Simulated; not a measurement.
Input (RI-MP2/def2-QZVPP):
A basis named .json is the Basis Set Exchange file of that set.

Input for the program:
```yaml
crystal:
  periodic: [false, false, false]
  atoms:
    - {symbol: Sc, position_ang: [-0.00000000, -0.00000000, -1.86939877]}
    - {symbol: I, position_ang: [0.00000000, 0.00000000, 0.74070517]}
basis:
  gaussian:
    orbitals: def2-QZVPP.json
    fitting: {mean_field: def2-universal-jkfit, correlation: def2-QZVPP-RIFIT.json}
magnetization: {spin_polarized: false}
correlation: {method: mp2, electrons: outside_noble_gas}
```

Output:

```
Functional definition: HF
integrals: 0.15 GiB planned
482 factors; integrals over basis functions are off by at most 9.5e-1 eV
mean field: 0.45 GiB planned
mean field evaluation 1: about -28746.2381 eV, gradient 1.6e1 eV
mean field evaluation 2: about -28747.2645 eV, gradient 1.2e1 eV
mean field evaluation 4: about -28747.6313 eV, gradient 1.8e0 eV
mean field evaluation 8: about -28747.7459 eV, gradient 8.6e-2 eV
mean field evaluation 16: about -28747.7461 eV, gradient 2.0e-3 eV
mean field evaluation 32: about -28746.1981 eV, gradient 2.3e1 eV
mean field -28747.74613534 eV, -1056.4601845515 hartree, gradient 1.3e-6 eV, S^2 0.000000; 6 other end points of the search recorded, 0 dependent functions left out; unrestricted orbitals would lower it
18 core orbitals not correlated
585 factors; their error is unknown
reference -28747.74613534 eV, -1056.4601845515 hartree; 5, 5 occupied and 152, 152 virtual orbitals, 585 factors
second order -5.77784928 eV of doubles, -0.00000000 eV of singles
Total energy: -28753.52398462 eV, -1056.6725165962 hartree
```
